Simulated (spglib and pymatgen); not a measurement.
## PrNdAl$_{4}$ in F-43m

Space group F-43m (No. 216); a = 8.040 Å, b = 8.040 Å, c = 8.040 Å, α = 90.00°, β = 90.00°, γ = 90.00°

| atom | site | symmetry | x | y | z |
|---|---|---|---|---|---|
| Pr | 4a | -43m | 0.0000 | 0.0000 | 0.0000 |
| Nd | 4d | -43m | 0.7500 | 0.7500 | 0.7500 |
| Al | 16e | .3m | 0.3751 | 0.3751 | 0.3751 |

In the conventional cell, repeated periodically, the Nd atom at (0.7500, 0.7500, 0.7500) of the first cell is removed; no atom relaxes.

Problem. What space group results, and how do the sites split?

Solution. Cubic, point group -43m (order 24, from 24), Pearson symbol cP23. Geometry alone; nothing is said of energy. Sites in one of the equivalent settings:

Space group P-43m (No. 215); a = b = c = 8.040 Å, α = β = γ = 90.00°

| atom | site | symmetry | x | y | z |
|---|---|---|---|---|---|
| Pr | 4e | .3m | 0.7500 | 0.7500 | 0.7500 |
| Nd | 3d | -42.m | 0.0000 | 0.0000 | 0.5000 |
| Al | 4e | .3m | 0.1251 | 0.1251 | 0.1251 |
| Al | 12i | ..m | 0.1251 | 0.3749 | 0.3749 |

Coordinates from mp-1219707 of the Materials Project (computed, not measured). By spglib and pymatgen, symprec 0.01 Å.
